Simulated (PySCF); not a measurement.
Gas-phase reaction: C₃H₈ + 3 CO₂ = 2 CH₃OH + 4 CO

Method: PySCF energies plus ideal-gas RRHO corrections (1 bar). The comparison is the NASA 1993 polynomial table, which mixes measured and estimated data. † marks an energy on the PBE0/def2-TZVP geometry and frequencies; other levels use their own. MP2 and CCSD(T) freeze the core. 6-31G* has spherical d functions here. All species are closed-shell singlets. B3LYP is the form with VWN-RPA correlation. MP2 isn't extrapolated to the basis-set limit; its ΔH°(298 K) is 532.7 kJ in def2-SVP and 495.0 kJ in def2-TZVPP. CCSD(T) isn't extrapolated to the basis-set limit; its ΔH°(298 K) is 456.3 kJ in def2-SVP and 422.0 kJ in def2-TZVPP. The harmonic model lacks anharmonicity and excited electronic states, which grow with temperature; levels with a mode under 35 cm⁻¹ are left out. Internal rotation in C₃H₈, CH₃OH is treated as a harmonic vibration of one conformer, which makes the entropy rough.

ΔH° and ΔS° at 298 K: table 441 kJ, 359 J/K; B3LYP/6-31G* 558 kJ, 355 J/K; CCSD(T)/def2-SVP† 456 kJ, 358 J/K; MP2/def2-SVP† 533 kJ, 358 J/K; PBE0/def2-TZVP 577 kJ, 358 J/K; LDA/def2-TZVP† 739 kJ, 358 J/K.

Problem. With the heat capacities included, give log10 K at 1000, 1400, 1600, 1800, 2000 K for each.

Solution. 
```csv
T (K),table,B3LYP/6-31G*,CCSD(T)/def2-SVP†,MP2/def2-SVP†,PBE0/def2-TZVP,LDA/def2-TZVP†
1000,-4.4,-10.5,-5.0,-9.0,-11.3,-19.8
1400,2.0,-2.3,1.7,-1.2,-2.8,-8.9
1600,4.0,0.2,3.7,1.2,-0.2,-5.5
1800,5.4,2.2,5.3,3.1,1.8,-2.9
2000,6.6,3.7,6.5,4.5,3.4,-0.8
```
Ten kJ in ΔG° is worth 0.52 decades in K at 1000 K and 0.26 at 2000 K. Holding ΔH° and ΔS° at their 298 K values would give 7.2 (table), 4.0 (B3LYP/6-31G*), 6.8 (CCSD(T)/def2-SVP†) at 2000 K.
